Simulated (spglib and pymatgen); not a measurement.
KMn₂(MoO₅)₂: one structure

An unreduced description of a crystal follows.

```xyz
15
Lattice="5.9391 6.8964 -4.5568 6.8652 2.7435 4.2413 11.5407 3.8843 0.6942" Properties=species:S:1:pos:R:3 pbc="T T T"
K     13.3137     7.3737    -1.0531
Mn     4.5738     1.9834     0.8782
Mn     7.5434     5.4316    -1.4002
Mo    12.3832     5.0510     1.9200
Mo     8.3052     2.8001     0.5305
O      7.1882     6.2952    -3.1991
O     10.7584     8.1645    -1.7982
O     15.0249     9.4313    -2.4944
O     11.6025     5.3161     0.3882
O     16.0910     7.6060     2.2588
O     11.1935     5.4422     3.2391
O     19.6090    11.3785     0.1280
O     17.4016     9.8850    -0.1237
O     13.8837     6.1125     2.0071
O      7.8985     4.5680     0.3986
```

Problem. What is the symmetry of this crystal? Give space group, standard cell and sites.

Solution. Monoclinic, point group 2/m, Pearson symbol mS30; the primitive cell holds 15 atoms. Sites, in one of the equivalent choices of origin:

Space group C2/m (No. 12); a = 10.1783 Å, b = 6.2751 Å, c = 8.5233 Å, α = 90.00°, β = 117.73°, γ = 90.00°

| atom | site | symmetry | x | y | z |
|---|---|---|---|---|---|
| K | 2d | 2/m | 0.0000 | 0.5000 | 0.5000 |
| Mn | 4e | -1 | 0.2500 | 0.2500 | 0.0000 |
| Mo | 4i | m | 0.0687 | 0.0000 | 0.2624 |
| O | 4i | m | 0.1940 | 0.5000 | 0.0724 |
| O | 4i | m | 0.1963 | 0.0000 | 0.4865 |
| O | 8j | 1 | 0.4511 | 0.2661 | 0.2177 |
| O | 4i | m | 0.1708 | 0.0000 | 0.1322 |

The structure is the DFT-relaxed one (GGA, GGA+U or r2SCAN) of Materials Project entry mp-1104584. (spglib and pymatgen; tolerance 0.01 Å.)
